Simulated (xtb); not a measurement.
C₂H₃O₂, charge +1, singlet, at a GFN2-xTB geometry; GFN2-xTB (xtb).

Here is a job for xtb.
```
$ xtb mol.xyz --gfn 2 --chrg 1 --ohess --json

# file mol.xyz
7

C     -0.04396386     0.69544035     0.00935354
C     -0.06464198    -0.82995851    -0.02787455
O      0.95492356     1.40616129     0.09362745
H     -1.02152515     1.20407087    -0.04387263
O     -1.09460501    -1.41727701    -0.09392788
H      0.92972043    -1.30803517     0.01232143
H      1.86089146     0.99999905     0.14508080
```

Output, abridged:

```
   ID    Z sym.   atoms
    1    6 C      1, 2
    2    8 O      3, 5
    3    1 H      4, 6, 7

           -------------------------------------------------
          |                Calculation Setup                |
           -------------------------------------------------

           -------------------------------------------------
          |                 G F N 2 - x T B                 |
           -------------------------------------------------

          ...................................................
          :                      SETUP                      :
          :.................................................:
          :  # basis functions                  19          :
          :  # atomic orbitals                  19          :
          :  # shells                           11          :
          :  # electrons                        22          :
          :  max. iterations                   250          :
          :  Hamiltonian                  GFN2-xTB          :
          :  restarted?                      false          :
          :  GBSA solvation                  false          :
          :  PC potential                    false          :
          :  electronic temp.          300.0000000     K    :
          :  accuracy                    1.0000000          :
          :  -> integral cutoff          0.2500000E+02      :
          :  -> integral neglect         0.1000000E-07      :
          :  -> SCF convergence          0.1000000E-05 Eh   :
          :  -> wf. convergence          0.1000000E-03 e    :
          :  Broyden damping             0.4000000          :
          :  net charge                          1          :
          :  unpaired electrons                  0          :
          ...................................................

 iter      E             dE          RMSdq      gap      omega  full diag
   1    -13.4742937 -0.134743E+02  0.650E+00    2.06       0.0  T
   2    -13.4927307 -0.184370E-01  0.399E+00    1.23       1.0  T
   3    -13.4927446 -0.139373E-04  0.104E+00    0.93       1.0  T
   4    -13.4934499 -0.705261E-03  0.252E-01    0.99       1.0  T
   5    -13.4937195 -0.269562E-03  0.872E-02    1.02       1.0  T
   6    -13.4937204 -0.920557E-06  0.361E-02    1.02       1.0  T
   7    -13.4937253 -0.489803E-05  0.110E-02    1.03       3.4  T
   8    -13.4937253 -0.141940E-07  0.563E-03    1.03       6.7  T
   9    -13.4937254 -0.831404E-07  0.116E-03    1.03      32.7  T
[...]
         :: total energy             -13.362930615351 Eh    ::
 * total energy  :   -13.3629306 Eh     change       -0.1303384E-09 Eh
   *** GEOMETRY OPTIMIZATION CONVERGED AFTER 1 ITERATIONS ***
         :: total energy             -13.362930615481 Eh    ::
[...]
          :  scaling factor                  1.0000000      :
          :  rotor cutoff                   50.0000000 cm⁻¹ :
          :  imag. cutoff                  -20.0000000 cm⁻¹ :
          :.................................................:

    mode    ω/cm⁻¹     T·S(HO)/kcal·mol⁻¹    T·S(FR)/kcal·mol⁻¹   T·S(vib)
   ------------------------------------------------------------------------
       1     46.54    -1.47863 ( 42.87%)    -1.07649 ( 57.13%)    -1.24890
   ------------------------------------------------------------------------

   temp. (K)  partition function   enthalpy   heat capacity  entropy
                                   cal/mol     cal/K/mol   cal/K/mol   J/K/mol
 298.15  VIB   8.23                 1198.148      7.606      7.437
         ROT  0.280E+05              888.752      2.981     23.332
         INT  0.231E+06             2086.900     10.587     30.769
         TR   0.439E+27             1481.254      4.968     38.130
         TOT                        3568.1541    15.5551    68.8994   288.2750

       T/K    H(0)-H(T)+PV         H(T)/Eh          T*S/Eh         G(T)/Eh
   ------------------------------------------------------------------------
    298.15    0.568622E-02    0.511926E-01    0.327363E-01    0.184563E-01
   ------------------------------------------------------------------------

         :::::::::::::::::::::::::::::::::::::::::::::::::::::
         ::                  THERMODYNAMIC                  ::
         :::::::::::::::::::::::::::::::::::::::::::::::::::::
         :: total free energy         -13.344474333886 Eh   ::
         ::.................................................::
         :: total energy              -13.362930615481 Eh   ::
         :: zero point energy           0.045506385294 Eh   ::
         :: G(RRHO) w/o ZPVE           -0.027050103698 Eh   ::
         :: G(RRHO) contrib.            0.018456281596 Eh   ::
         :::::::::::::::::::::::::::::::::::::::::::::::::::::

optimized geometry written to: xtbopt.xyz

           -------------------------------------------------
          | TOTAL ENERGY              -13.362930615481 Eh   |
          | TOTAL ENTHALPY            -13.311738014745 Eh   |
          | TOTAL FREE ENERGY         -13.344474333886 Eh   |
          | GRADIENT NORM               0.000054259706 Eh/α |
          | HOMO-LUMO GAP               1.028240096458 eV   |
           -------------------------------------------------

normal termination of xtb
```
